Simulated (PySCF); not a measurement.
Gas-phase reaction: B2O + 5 H2O = 2 B(OH)3 + 2 H2

Method: PySCF energies plus ideal-gas RRHO corrections (1 bar). † marks an energy on the PBE0/def2-TZVP geometry and frequencies. MP2 freezes the core. All species are closed-shell singlets. MP2 isn't extrapolated to the basis-set limit. Strong static correlation: B2O.

```tsv
level	ΔH°(298 K), kJ
BLYP/def2-TZVP†	___
MP2/def2-SVP†	-1121
MP2/def2-TZVPP†	___
PBE/def2-TZVP†	-1032
LDA/def2-TZVP†	-1152
```

**Question.** Complete the blanks.

**Answer.** 
- BLYP/def2-TZVP†, ΔH°(298 K), kJ: -991
- MP2/def2-TZVPP†, ΔH°(298 K), kJ: -1019
